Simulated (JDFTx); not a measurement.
ZrOs(100) slab cut from bulk ZrOs (space group Pm-3m, indices of the conventional cell, lattice of the Materials Project entry mp-11541, not re-optimised): 5 atoms in 5 planes, a 1x1 cell of 10.74 Å² (|a| = 3.276, |b| = 3.276 Å), 6.4 Å between the outermost planes, Zr outermost, slab composition Zr3Os2, cell height 22.6 Å, 6×6×1 k mesh, Fermi smearing 0.01 Ha, no spin polarisation. Whether this polymorph is the ambient one wasn't checked. Neither spin polarisation nor a larger cell was tried.

Profiles through the double layer of this slab, charged, in linear PCM (GLSSA13), water, 1 M NaF; PBE, GBRV ultrasoft potentials, plane waves to 20/100 Ha, a modified build of JDFTx. z is the height above the outermost atoms, φ the plane-averaged electrostatic potential energy of an electron (zero in the bulk liquid), ρ_b the bound charge of solvent and ions, s the cavity shape function (0 in the solid, 1 in the liquid).

```json
[
 {"z (Å)": "0.95", "n (e/Å³)": "0.1343", "s": "0.00", "φ (eV)": "-1.711", "ρ_b (10⁻³ e/Å³)": "0.00"},
 {"z (Å)": "1.41", "n (e/Å³)": "0.0505", "s": "0.00", "φ (eV)": "-0.666", "ρ_b (10⁻³ e/Å³)": "-0.01"},
 {"z (Å)": "1.87", "n (e/Å³)": "0.0285", "s": "0.00", "φ (eV)": "0.489", "ρ_b (10⁻³ e/Å³)": "0.16"},
 {"z (Å)": "2.33", "n (e/Å³)": "0.0165", "s": "0.00", "φ (eV)": "0.656", "ρ_b (10⁻³ e/Å³)": "4.15"},
 {"z (Å)": "2.79", "n (e/Å³)": "0.0091", "s": "0.02", "φ (eV)": "0.329", "ρ_b (10⁻³ e/Å³)": "12.94"},
 {"z (Å)": "3.25", "n (e/Å³)": "0.0049", "s": "0.13", "φ (eV)": "0.153", "ρ_b (10⁻³ e/Å³)": "8.40"},
 {"z (Å)": "3.71", "n (e/Å³)": "0.0026", "s": "0.48", "φ (eV)": "0.106", "ρ_b (10⁻³ e/Å³)": "3.44"},
 {"z (Å)": "4.17", "n (e/Å³)": "0.0013", "s": "0.86", "φ (eV)": "0.087", "ρ_b (10⁻³ e/Å³)": "1.54"},
 {"z (Å)": "4.64", "n (e/Å³)": "0.0007", "s": "0.99", "φ (eV)": "0.075", "ρ_b (10⁻³ e/Å³)": "0.74"},
 {"z (Å)": "5.10", "n (e/Å³)": "0.0003", "s": "1.00", "φ (eV)": "0.065", "ρ_b (10⁻³ e/Å³)": "0.37"},
 {"z (Å)": "5.56", "n (e/Å³)": "0.0002", "s": "1.00", "φ (eV)": "0.056", "ρ_b (10⁻³ e/Å³)": "0.20"},
 {"z (Å)": "6.02", "n (e/Å³)": "0.0001", "s": "1.00", "φ (eV)": "0.048", "ρ_b (10⁻³ e/Å³)": "0.11"},
 {"z (Å)": "6.48", "n (e/Å³)": "0.0000", "s": "1.00", "φ (eV)": "0.041", "ρ_b (10⁻³ e/Å³)": "0.06"},
 {"z (Å)": "6.94", "n (e/Å³)": "0.0000", "s": "1.00", "φ (eV)": "0.035", "ρ_b (10⁻³ e/Å³)": "0.04"},
 {"z (Å)": "7.40", "n (e/Å³)": "0.0000", "s": "1.00", "φ (eV)": "0.030", "ρ_b (10⁻³ e/Å³)": "0.03"},
 {"z (Å)": "7.86", "n (e/Å³)": "0.0000", "s": "1.00", "φ (eV)": "0.026", "ρ_b (10⁻³ e/Å³)": "0.02"}
]
```

Q: Is the electrode positively or negatively charged, and roughly by how much?

A: Negatively: σ = -23.9 μC/cm² per face. The liquid's bound charge is of the opposite sign overall, and far from the surface φ decays with the screening length (3.0 Å).
